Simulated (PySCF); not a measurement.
Gas-phase reaction: 2 Ge(CH3)4 + 4 C3H8 ⇌ Ge2H6 + 5 C4H10 (isobutane)

Method: PySCF energies plus ideal-gas RRHO corrections (1 bar). † marks an energy on the PBE0/def2-TZVP geometry and frequencies; other levels use their own. MP2 freezes the core. 6-31G* has spherical d functions here. All species are closed-shell singlets. B3LYP is the form with VWN-RPA correlation. Ge: all electrons, no relativistic terms. MP2 isn't extrapolated to the basis-set limit; its ΔH°(298 K) is 60.8 kJ in def2-SVP and 157.5 kJ in def2-TZVPP. The harmonic model lacks anharmonicity and excited electronic states, which grow with temperature; levels with a mode under 35 cm⁻¹ are left out. Internal rotation in Ge(CH3)4, C3H8, Ge2H6, C4H10 (isobutane) is treated as a harmonic vibration of one conformer, which makes the entropy rough.

ΔH° and ΔS° at 298 K: B3LYP/def2-TZVP† 128 kJ, -65 J/K; HF/6-31G* 65 kJ, -64 J/K; HF/def2-TZVP† 114 kJ, -65 J/K; MP2/def2-SVP† 61 kJ, -65 J/K.

With the heat capacities included, give log10 K (1 bar) at 500, 1000, 1200, 1400, 2000 K from B3LYP/def2-TZVP†, HF/6-31G*, HF/def2-TZVP†, MP2/def2-SVP†.


| T (K) | B3LYP/def2-TZVP† | HF/6-31G* | HF/def2-TZVP† | MP2/def2-SVP† |
|---|---|---|---|---|
| 500 | -16.9 | -10.4 | -15.5 | -9.9 |
| 1000 | -10.6 | -7.4 | -9.9 | -7.1 |
| 1200 | -9.6 | -6.9 | -9.0 | -6.6 |
| 1400 | -8.8 | -6.5 | -8.3 | -6.3 |
| 2000 | -7.4 | -5.8 | -7.1 | -5.7 |
